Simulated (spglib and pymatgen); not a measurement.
Space group C2/m (No. 12); a = 12.8093 Å, b = 3.7973 Å, c = 11.5811 Å, α = γ = 90.00°, β = 104.67°

```csv
atom,site,symmetry,x,y,z
Dy,2a,2/m,0.0000,0.0000,0.0000
Dy,4i,m,0.1117,0.0000,0.4214
Dy,4i,m,0.3005,0.0000,0.1880
S,2d,2/m,0.0000,0.5000,0.5000
S,4i,m,0.1590,0.5000,0.0512
S,4i,m,0.0412,0.0000,0.7850
S,4i,m,0.2592,0.0000,0.6474
```

Problem. Decompose the zone-centre vibrations into irreducible representations and say which are IR or Raman active.

Solution. Point group 2/m, 12 atoms in the primitive cell, 36 modes. Γ = 10Ag + 5Bg + 7Au + 14Bu. Acoustic: Au + 2Bu. IR active: 6Au + 12Bu. Raman active: 10Ag + 5Bg. Silent: none. (Labels as in phonopy's character tables, standard setting.)

Coordinates from mp-1103125 of the Materials Project (computed, not measured). By spglib and pymatgen, symprec 0.01 Å.
